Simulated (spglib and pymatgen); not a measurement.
TlCuPS₃ in P2₁/c

Space group P2₁/c (No. 14); a = 7.3607 Å, b = 9.1670 Å, c = 10.9009 Å, α = γ = 90.00°, β = 129.88°

```
atom  site  symmetry       x       y       z
----  ----  --------  ------  ------  ------
Tl      4e         1  0.1996  0.0186  0.2628
Cu      4e         1  0.4146  0.3333  0.2375
P       4e         1  0.5712  0.1016  0.0748
S       4e         1  0.2789  0.7828  0.0015
S       4e         1  0.1945  0.5289  0.1965
S       4e         1  0.2814  0.2128  0.0176
```

Question: Do the factor-group analysis of the Γ-point phonons.

Answer: Point group 2/m, 24 atoms in the primitive cell, 72 modes. Γ = 18Ag + 18Bg + 18Au + 18Bu. Acoustic: Au + 2Bu. IR active: 17Au + 16Bu. Raman active: 18Ag + 18Bg. Silent: none. (Labels as in phonopy's character tables, standard setting.)

Question: Which tensor components does the point group allow?

Answer: 
```
Item                                                                                                         Value
------------------------  ----------------------------------------------------------------------------------------
Point group                                                                                                    2/m
Centre of inversion                                                                                            yes
Chiral (Sohncke) group                                                                                          no
Spontaneous polarisation                                                                                 forbidden
Dielectric tensor                                                       4 independent; non-zero ε11, ε22, ε33, ε13
Piezoelectric tensor                                                                                      all zero
Elastic tensor            13 independent; non-zero C11, C12, C13, C15, C22, C23, C25, C33, C35, C44, C46, C55, C66
```

(Cartesian frame: b along y, a along x; Voigt indices.)

Coordinates from mp-1190539 of the Materials Project (computed, not measured). By spglib and pymatgen, symprec 0.01 Å.
